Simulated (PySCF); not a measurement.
Gas-phase reaction: (H2SiO)3 → 2 SiH + SiH4 + 3 O

Energies from PySCF, thermal terms from the rigid-rotor harmonic-oscillator model, ideal gas at 1 bar. † marks an energy on the PBE0/def2-TZVP geometry and frequencies. MP2 freezes the core. Open shells (unrestricted): SiH (multiplicity 2), O (multiplicity 3); the rest are closed-shell singlets. Spin-orbit splitting is ignored; it lowers the true energy and changes the entropy of SiH, O. (H2SiO)3: computed as isolated molecules; such fragments, hydroxides, amides, oligomers or adducts are transient or little studied in the gas. MP2 isn't extrapolated to the basis-set limit.

M06-2X/def2-TZVP† gives ΔH°(298 K) = 2744 kJ.

Q: What do MP2/def2-SVP†, BLYP/def2-TZVP†, ωB97M-V/def2-TZVP† give?

A: MP2/def2-SVP†: 2581 kJ; BLYP/def2-TZVP†: 2592 kJ; ωB97M-V/def2-TZVP†: 2705 kJ. For scale, ΔH°(298 K) is 2744 kJ at this level, 2705 kJ at ωB97M-V/def2-TZVP†, and runs from 1845 to 3887 kJ over the 18 levels computed.
